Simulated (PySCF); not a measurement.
Gas-phase reaction: 2 SnBr₂ + SnH₄ = SnBr₄ + 2 SnH₂

Computed with PySCF (xtb for GFN2) and rigid-rotor harmonic-oscillator thermochemistry at 1 bar. † marks an energy on the PBE0/def2-TZVP geometry and frequencies; other levels use their own. CCSD(T) freezes the core. All species are closed-shell singlets. Sn: scalar-relativistic def2 core potential, no spin-orbit coupling. Br: all electrons, no relativistic terms. SnH₂: computed as isolated molecules; such fragments, hydroxides, amides, oligomers or adducts are transient or little studied in the gas. CCSD(T) isn't extrapolated to the basis-set limit. The harmonic model lacks anharmonicity and excited electronic states, which grow with temperature; levels with a mode under 35 cm⁻¹ are left out. Soft modes under 120 cm⁻¹ make the harmonic entropy rough for SnBr₂, SnBr₄.

| level | ΔE electronic, kJ | ΔH°(298 K), kJ | ΔS°(298 K), J/K | ΔG°(1000 K), kJ |
|---|---|---|---|---|
| BLYP/def2-TZVP† | 286 | 275 | -13 | 284 |
| CCSD(T)/def2-SVP† | 231 | 220 | -13 | 229 |
| GFN2-xTB | 311 | 294 | 7 | 280 |
| PBE/def2-SVP | 276 | 265 | -11 | 272 |
| PBE0/def2-TZVP | 266 | 255 | -13 | 264 |
| LDA/def2-TZVP† | 286 | 275 | -13 | 284 |
| ωB97M-V/def2-TZVP† | 248 | 237 | -13 | 246 |
ΔH° is lowest at CCSD(T)/def2-SVP† and highest at GFN2-xTB. No reference value is set beside these.
